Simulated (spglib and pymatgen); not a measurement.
# V$_{3}$Sn in Pm-3n

Space group Pm-3n (No. 223); a = b = c = 4.939 Å, α = β = γ = 90.00°

```tsv
atom	site	symmetry	x	y	z
V	6c	-4m.2	0.0000	0.5000	0.2500
Sn	2a	m-3.	0.0000	0.0000	0.0000
```

All Sn atoms are moved by 0.15 Å along [100], the rest is kept.

### Question
What space group results, and how do the sites split?

### Answer
Tetragonal, point group 4mm (order 8, from 48), Pearson symbol tP8. Sites in one of the equivalent settings:

Space group P4₂mc (No. 105); a = 4.939 Å, b = 4.939 Å, c = 4.939 Å, α = 90.00°, β = 90.00°, γ = 90.00°

```json
[
 {"atom": "V", "site": "4e", "symmetry": ".m.", "x": "0.2500", "y": "0.5000", "z": "0.5000"},
 {"atom": "V", "site": "2a", "symmetry": "2mm.", "x": "0.0000", "y": "0.0000", "z": "0.2500"},
 {"atom": "Sn", "site": "2c", "symmetry": "2mm.", "x": "0.0000", "y": "0.5000", "z": "0.0304"}
]
```

Coordinates from mp-21342 of the Materials Project (computed, not measured). (spglib and pymatgen; tolerance 0.01 Å.)
